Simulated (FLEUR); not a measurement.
FLEUR is run on RbCl (Pm-3m, 2 atoms in the cell), and the run fails. The aim is a self-consistent single point with DFT, PBEsol, all-electron FLAPW (FLEUR), scalar-relativistic valence.

Cell that was meant: a = 3.8844 Å, b = 3.8844 Å, c = 3.8844 Å, α = 90.00°, β = 90.00°, γ = 90.00°.

Part of the input:

```xml
            <valenceConfig>(4s1/2) (4p1/2) (4p3/2) (5s1/2)</valenceConfig>
            <stateOccupation state="(5s1/2)" spinUp="0.5" spinDown="0.5"/>
         </electronConfig>
         <energyParameters s="6" p="4" d="4" f="4"/>
         <lo type="SCLO" l="0" n="4" eDeriv="0"/>
         <lo type="HELO" l="1" n="5" eDeriv="0"/>
         <lo type="HELO" l="1" n="5" eDeriv="1"/>
[...]
            <stateOccupation state="(3p1/2)" spinUp="0.8333333333333" spinDown="0.8333333333333"/>
            <stateOccupation state="(3p3/2)" spinUp="1.6666666666667" spinDown="1.6666666666667"/>
         </electronConfig>
         <energyParameters s="4" p="3" d="3" f="4"/>
         <lo type="SCLO" l="0" n="3" eDeriv="2"/>
         <lo type="SCLO" l="1" n="3" eDeriv="2"/>
         <lo type="SCLO" l="2" n="3" eDeriv="2"/>
```

Output (repeated stretches shortened):

```
 Iteration:     1   Distance:       4.89125896 me/bohr^3
 Iteration:     2   Distance:       4.28099008 me/bohr^3
 Iteration:     3   Distance:       1.70079772 me/bohr^3
 Iteration:     4   Distance:       1.58165171 me/bohr^3
**************FLEUR-Error*****************
Error message: differ 2: problems with solving dirac equation
Error occurred in subroutine: differ
Hint: The n=6 l=0 state of an atom with Z=37 seems to be above the reasonable energy range.
Error from PE:0/1
 Last known location:
```

Problem. From the messages shown, name the fault and mend the input.

Solution. The fault is an energy parameter on the wrong branch; here the program stops on it instead of giving results. To fix it, restore the quantum number of the valence shell. The program stopped with an error at about iteration 4.

An input that runs soundly differs in these lines (not the only fix; some lines may just follow from the change or write a value another way):
```diff
-         <energyParameters s="6" p="4" d="4" f="4"/>
+         <energyParameters s="5" p="4" d="4" f="4"/>
-         <energyParameters s="4" p="3" d="3" f="4"/>
+         <energyParameters s="3" p="3" d="3" f="4"/>
```

With that input, the run converged in 14 iterations: free energy E − TS -93623.1500 eV; top of the valence band (on the code's own zero) 1.86 eV; gap on the k-point mesh 4.97 eV (DFT, PBEsol, all-electron FLAPW (FLEUR), scalar-relativistic valence).

On the sound input: the starting cell comes from a database of computed structures (which also holds hypothetical and non-ambient phases and stackings), without a prior relaxation at this level. Its lattice was rescaled by a random factor within 2.5 % of one. Values depend on the basis (sphere radii, cutoffs, local orbitals), which need not be converged.
